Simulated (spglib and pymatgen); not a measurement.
Total pair distribution g(r) of the ideal crystal, all pairs weighted alike, broadened by a Gaussian of σ = 0.08 Å:

```
r (Å) | g(r)
      2.1 |  0.00
      2.2 |  0.02
      2.3 | ### 0.38
      2.4 | ############# 1.87
      2.5 | ############################## 4.17
      2.6 | ############################## 4.12
      2.7 | ################## 2.51
      2.8 | ############ 1.62
      2.9 | ###### 0.85
      3.0 | ###### 0.90
      3.1 | ########## 1.40
      3.2 | ####### 1.04
      3.3 | ## 0.32
      3.4 | # 0.20
      3.5 | # 0.15
      3.6 | # 0.07
      3.7 | # 0.11
      3.8 | ### 0.45
      3.9 | #### 0.50
      4.0 | ### 0.40
      4.1 | #### 0.52
      4.2 | ######### 1.21
      4.3 | ############# 1.75
      4.4 | ############# 1.80
      4.5 | ############ 1.73
      4.6 | ########## 1.39
      4.7 | ########### 1.60
      4.8 | ############ 1.68
      4.9 | ############# 1.84
      5.0 | ######### 1.27
      5.1 | ##### 0.71
      5.2 | #### 0.53
      5.3 | ### 0.48
      5.4 | ### 0.49
      5.5 | ##### 0.74
      5.6 | ###### 0.88
      5.7 | #### 0.55
      5.8 | ##### 0.64
      5.9 | ###### 0.84
      6.0 | ##### 0.67
```

Q: To which candidate does the pair distribution belong?
A. SiO2, R-3, hexagonal axes (No. 148), a = b = 12.4918 Å, c = 7.1125 Å, α = β = 90.00°, γ = 120.00°
B. V5Ge3, P6₃/mcm (No. 193), a = b = 7.2652 Å, c = 4.9477 Å, α = β = 90.00°, γ = 120.00°
C. VO2, Pnma (No. 62), a = 9.1277 Å, b = 3.0361 Å, c = 4.8136 Å, α = β = γ = 90.00°
D. V6Si5, Immm (No. 71), a = 4.9336 Å, b = 8.0481 Å, c = 14.8904 Å, α = β = γ = 90.00°

A: D, V6Si5, Immm (No. 71), a = 4.9336 Å, b = 8.0481 Å, c = 14.8904 Å, α = β = γ = 90.00°

Other candidates: VO2, DFT-relaxed, Materials Project mp-20974; V5Ge3, DFT-relaxed, Materials Project mp-20916; SiO2, DFT-relaxed, Materials Project mp-559550.

The structure is the DFT-relaxed one (GGA, GGA+U or r2SCAN) of Materials Project entry mp-1191287. By spglib and pymatgen, symprec 0.01 Å.
